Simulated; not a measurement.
# NbAs in Fm-3m

Space group Fm-3m (No. 225); a = 5.2726 Å, b = 5.2726 Å, c = 5.2726 Å, α = 90.00°, β = 90.00°, γ = 90.00°

```csv
atom,site,symmetry,x,y,z
As,4a,m-3m,0.0000,0.0000,0.0000
Nb,4b,m-3m,0.5000,0.5000,0.5000
```

Question: Do the factor-group analysis of the Γ-point phonons.

Answer: Point group m-3m, 2 atoms in the primitive cell, 6 modes. Γ = 2T1u. Acoustic: T1u. IR active: T1u. Raman active: none. Silent: none. (Labels as in phonopy's character tables, standard setting.)

Question: State what symmetry allows for the dielectric, piezoelectric and elastic tensors.

Answer: 
| Item | Value |
|---|---|
| Point group | m-3m |
| Centre of inversion | yes |
| Chiral (Sohncke) group | no |
| Spontaneous polarisation | forbidden |
| Dielectric tensor | 1 independent; non-zero ε11, ε22, ε33 |
| Piezoelectric tensor | all zero |
| Elastic tensor | 3 independent; non-zero C11, C12, C13, C22, C23, C33, C44, C55, C66 |

(Cartesian frame: a along x, b in the xy plane; Voigt indices.)

The structure was relaxed: PBE, not spin-polarised, no dispersion term. These elements were put into this structure type; it need not be a real phase. By spglib and pymatgen, symprec 0.01 Å.
